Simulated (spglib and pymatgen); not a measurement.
HfZr structure problem

Space group P-6m2 (No. 187); a = 3.219 Å, b = 3.219 Å, c = 5.100 Å, α = 90.00°, β = 90.00°, γ = 120.00°

| atom | site | symmetry | x | y | z |
|---|---|---|---|---|---|
| Zr | 1e | -6m2 | 0.6667 | 0.3333 | 0.0000 |
| Hf | 1b | -6m2 | 0.0000 | 0.0000 | 0.5000 |

### Question
List the spots of the zero-order Laue zone for the beam along [100].

### Answer
one of each Friedel pair, out to 0.82 1/Å (kinematic intensities, thin crystal, no double diffraction; above 0.5 % of the strongest):

| hkl | g (1/Å) | d (Å) | I (%) |
|---|---|---|---|
| 001 | 0.196 | 5.100 | 1.4 |
| 010 | 0.359 | 2.788 | 30 |
| 002 | 0.392 | 2.550 | 100 |
| 011 | 0.409 | 2.446 | 70 |
| 0 1 -1 | 0.409 | 2.446 | 70 |
| 012 | 0.531 | 1.882 | 16 |
| 0 1 -2 | 0.531 | 1.882 | 16 |
| 003 | 0.588 | 1.700 | 1.3 |
| 013 | 0.689 | 1.451 | 27 |
| 0 1 -3 | 0.689 | 1.451 | 27 |
| 020 | 0.717 | 1.394 | 8.9 |
| 021 | 0.744 | 1.344 | 23 |
| 0 2 -1 | 0.744 | 1.344 | 23 |
| 004 | 0.784 | 1.275 | 27 |
| 022 | 0.818 | 1.223 | 6.8 |
| 0 2 -2 | 0.818 | 1.223 | 6.8 |

Structure: Materials Project mp-983459, relaxed with DFT. Analysis: spglib and pymatgen, 0.01 Å.
